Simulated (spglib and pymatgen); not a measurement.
Space group P4₂/mbc (No. 135); a = b = 11.180 Å, c = 5.030 Å, α = β = γ = 90.00°

```json
[
 {"atom": "Ca", "site": "8h", "symmetry": "m..", "x": "0.3499", "y": "0.0209", "z": "0.0000"},
 {"atom": "Ca", "site": "8h", "symmetry": "m..", "x": "0.1327", "y": "0.0753", "z": "0.5000"},
 {"atom": "Ge", "site": "8h", "symmetry": "m..", "x": "0.1560", "y": "0.2546", "z": "0.0000"},
 {"atom": "N", "site": "8h", "symmetry": "m..", "x": "0.0095", "y": "0.3365", "z": "0.0000"},
 {"atom": "N", "site": "8h", "symmetry": "m..", "x": "0.1360", "y": "0.0897", "z": "0.0000"}
]
```

Task: List all atoms of the conventional cell.

Result: 40 atoms, in fractional coordinates:

```
atom       x       y       z
----  ------  ------  ------
Ca    0.0209  0.6501  0.5000
Ca    0.1501  0.5209  0.0000
Ca    0.3499  0.0209  0.0000
Ca    0.4791  0.1501  0.5000
Ca    0.5209  0.8499  0.5000
Ca    0.6501  0.9791  0.0000
Ca    0.8499  0.4791  0.0000
Ca    0.9791  0.3499  0.5000
Ca    0.0753  0.8673  0.0000
Ca    0.1327  0.0753  0.5000
Ca    0.3673  0.5753  0.5000
Ca    0.4247  0.3673  0.0000
Ca    0.5753  0.6327  0.0000
Ca    0.6327  0.4247  0.5000
Ca    0.8673  0.9247  0.5000
Ca    0.9247  0.1327  0.0000
Ge    0.1560  0.2546  0.0000
Ge    0.2454  0.3440  0.5000
Ge    0.2546  0.8440  0.5000
Ge    0.3440  0.7546  0.0000
Ge    0.6560  0.2454  0.0000
Ge    0.7454  0.1560  0.5000
Ge    0.7546  0.6560  0.5000
Ge    0.8440  0.7454  0.0000
N     0.0095  0.3365  0.0000
N     0.1635  0.4905  0.5000
N     0.3365  0.9905  0.5000
N     0.4905  0.8365  0.0000
N     0.5095  0.1635  0.0000
N     0.6635  0.0095  0.5000
N     0.8365  0.5095  0.5000
N     0.9905  0.6635  0.0000
N     0.0897  0.8640  0.5000
N     0.1360  0.0897  0.0000
N     0.3640  0.5897  0.0000
N     0.4103  0.3640  0.5000
N     0.5897  0.6360  0.5000
N     0.6360  0.4103  0.0000
N     0.8640  0.9103  0.0000
N     0.9103  0.1360  0.5000
```

Structure: Materials Project mp-29809, relaxed with DFT. Worked out with spglib and pymatgen to 0.01 Å.
